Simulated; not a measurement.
System: FeGe, space group P2_13.

It takes space group P2_13 (No. 198, cubic). Conventional cell: a = 4.689 Å, b = 4.689 Å, c = 4.689 Å, α = 90.00°, β = 90.00°, γ = 90.00°. Nearest to Fe lie 7 Ge at 2.38 to 2.64 Å. Ge has 7 Fe at 2.38 to 2.64 Å nearest. Farther neighbours are not listed.

```cif
data_structure
_symmetry_space_group_name_H-M 'P 1'
_symmetry_Int_Tables_number 1
_cell_length_a 4.6890
_cell_length_b 4.6890
_cell_length_c 4.6890
_cell_angle_alpha 90.000
_cell_angle_beta 90.000
_cell_angle_gamma 90.000
_cell_volume 103.10
loop_
_atom_site_label
_atom_site_type_symbol
_atom_site_fract_x
_atom_site_fract_y
_atom_site_fract_z
_atom_site_occupancy
Fe1 Fe 0.13500 0.13500 0.13500 1
Fe2 Fe 0.36500 0.86500 0.63500 1
Fe3 Fe 0.63500 0.36500 0.86500 1
Fe4 Fe 0.86500 0.63500 0.36500 1
Ge5 Ge 0.84200 0.84200 0.84200 1
Ge6 Ge 0.65800 0.15800 0.34200 1
Ge7 Ge 0.34200 0.65800 0.15800 1
Ge8 Ge 0.15800 0.34200 0.65800 1
```

Level of theory: PBE; plane-wave spin-polarised DFT, collinear, default PAW files, exchange couplings from one run's states. Settings: cutoff 420 eV, 10×10×10 k-mesh, Fermi-Dirac occupations, smearing width 0.05 eV, search for lower states off, 10×10×10 mesh for the sums, bands up to c120, starting moments 1.2 1.2 1.2 1.2 0 0 0 0 μB. The run is spin-polarised. Functional: PBE. Couplings at rigid moments, which can miss size and sign. The cell is a database entry; whether it is the phase that this substance takes at low temperature was not checked, so the results belong to this structure alone. The program's own search for lower states was off in the run that this rests on.

The database entry behind the starting cell differs from later determinations by our own check (about 0.2 % short), so it need not match the best structure at ambient conditions.

In doubt: couplings from runs with rigid moments are approximate, which bears on exchange couplings and what follows from them.

Q: Predict the J_ij.

The strongest coupling is positive, which favours parallel moments, and the two atoms that it joins are parallel in this run. The largest J_ij, 8.18 meV, joins Fe and Fe at 2.87 Å; values above a tenth of it reach out to 4.69 Å.

J_ij by shell of neighbours. Convention: E = -sum over ordered pairs i != j of J_ij e_i.e_j, unit vectors, each pair twice; J > 0 favours parallel moments.

```
from  to  distance (Å)  count  J_ij (meV)
 Fe1  Fe          2.87      6        8.18
 Fe1  Fe          4.29      6       -1.33
 Fe1  Fe          4.49      6       -1.57
 Fe1  Fe          4.69      6        1.32
 Fe1  Fe          5.50      6       0.321
 Fe1  Fe          6.35      6       0.650
 Fe1  Fe          6.49      6       0.529
 Fe1  Fe          6.63      6      -0.119
 Fe1  Fe          6.63      6       0.235
 Fe1  Fe          7.10      6      -0.294
 Fe1  Fe          7.23      6       0.507
 Fe1  Fe          7.35      6      -0.196
 Fe1  Fe          7.90      6      0.0104
 Fe1  Fe          8.01      6      -0.148
 Fe1  Fe          8.12      2     0.00908
 Fe1  Fe          8.12      6       0.141
 Fe1  Fe          8.51      6       0.133
```

Measured cost of this study's runs, whether or not they are used above (PBE, spin-polarised, FeGe, 8 atoms, k-mesh 10×10×10, cutoff 420 eV), all on 4 threads of Arm Neoverse V2, shared host:

| run | wall time |
| --- | --- |
| SCF | 50 s |
| SCF, exchange couplings and bands, from a saved state | 3.5 min |

Each time is that of one step. Some steps read the files of earlier runs, which need not all be listed here.

[Logs and program files are shortened in this print: banners, set-up blocks, solver, clock and traceback lines can be left out without a mark of their own.]

[Logs are printed without paths, hosts, clocks, repeated set-up lines and the standing remarks that a program may print on its own settings, such as how far it seeks lower states.]

[Hosts, paths, dates, database ids (printed as entryN), source tags and the programs' standing remarks are cut or masked in the printed files.]

[Where a cell is said to come from a database of computed structures, the database is the Materials Project.]
